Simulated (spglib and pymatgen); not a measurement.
Here is the system:

```yaml
crystal:
  lattice:
    - [7.20507, 0.00000, 0.00000]
    - [0.00000, 7.44727, 0.00000]
    - [0.00000, 0.00000, 10.34441]
  atoms:
    - { symbol: Cs, position: [0.49048, 0.25000, 0.12985] }
    - { symbol: Cs, position: [0.50952, 0.75000, 0.87015] }
    - { symbol: Cs, position: [0.00952, 0.75000, 0.62985] }
    - { symbol: Cs, position: [0.99048, 0.25000, 0.37015] }
    - { symbol: Fe, position: [0.27890, 0.25000, 0.76291] }
    - { symbol: Fe, position: [0.72110, 0.75000, 0.23709] }
    - { symbol: Fe, position: [0.22110, 0.75000, 0.26291] }
    - { symbol: Fe, position: [0.77890, 0.25000, 0.73709] }
    - { symbol: Fe, position: [0.50000, 0.00000, 0.50000] }
    - { symbol: Fe, position: [0.00000, 0.00000, 0.00000] }
    - { symbol: Fe, position: [0.00000, 0.50000, 0.00000] }
    - { symbol: Fe, position: [0.50000, 0.50000, 0.50000] }
    - { symbol: F, position: [0.65484, 0.96595, 0.34259] }
    - { symbol: F, position: [0.34516, 0.03405, 0.65741] }
    - { symbol: F, position: [0.84516, 0.03405, 0.84259] }
    - { symbol: F, position: [0.15484, 0.96595, 0.15741] }
    - { symbol: F, position: [0.15484, 0.53405, 0.15741] }
    - { symbol: F, position: [0.84516, 0.46595, 0.84259] }
    - { symbol: F, position: [0.34516, 0.46595, 0.65741] }
    - { symbol: F, position: [0.65484, 0.53405, 0.34259] }
    - { symbol: F, position: [0.22313, 0.43196, 0.90237] }
    - { symbol: F, position: [0.77687, 0.56804, 0.09763] }
    - { symbol: F, position: [0.27687, 0.56804, 0.40237] }
    - { symbol: F, position: [0.72313, 0.43196, 0.59763] }
    - { symbol: F, position: [0.72313, 0.06804, 0.59763] }
    - { symbol: F, position: [0.27687, 0.93196, 0.40237] }
    - { symbol: F, position: [0.77687, 0.93196, 0.09763] }
    - { symbol: F, position: [0.22313, 0.06804, 0.90237] }
    - { symbol: F, position: [0.95346, 0.25000, 0.05645] }
    - { symbol: F, position: [0.04654, 0.75000, 0.94355] }
    - { symbol: F, position: [0.54654, 0.75000, 0.55645] }
    - { symbol: F, position: [0.45346, 0.25000, 0.44355] }
    - { symbol: F, position: [0.04003, 0.25000, 0.67045] }
    - { symbol: F, position: [0.95997, 0.75000, 0.32955] }
    - { symbol: F, position: [0.45997, 0.75000, 0.17045] }
    - { symbol: F, position: [0.54003, 0.25000, 0.82955] }
```

**Question.** Reduce this cell to its standard setting and name the space group.

**Answer.** Orthorhombic, point group mmm, Pearson symbol oP36; the primitive cell holds 36 atoms. Sites, in one of the equivalent choices of origin:

Space group Pnma (No. 62); a = 7.205 Å, b = 7.447 Å, c = 10.344 Å, α = 90.00°, β = 90.00°, γ = 90.00°

| atom | site | symmetry | x | y | z |
|---|---|---|---|---|---|
| Cs | 4c | .m. | 0.4905 | 0.2500 | 0.1299 |
| Fe | 4c | .m. | 0.2211 | 0.7500 | 0.2629 |
| Fe | 4a | -1 | 0.0000 | 0.0000 | 0.0000 |
| F | 8d | 1 | 0.1548 | 0.5341 | 0.1574 |
| F | 8d | 1 | 0.2231 | 0.0680 | 0.9024 |
| F | 4c | .m. | 0.4535 | 0.2500 | 0.4435 |
| F | 4c | .m. | 0.0400 | 0.2500 | 0.6705 |

The structure is the DFT-relaxed one (GGA, GGA+U or r2SCAN) of Materials Project entry mp-1197505. Analysis: spglib and pymatgen, 0.01 Å.
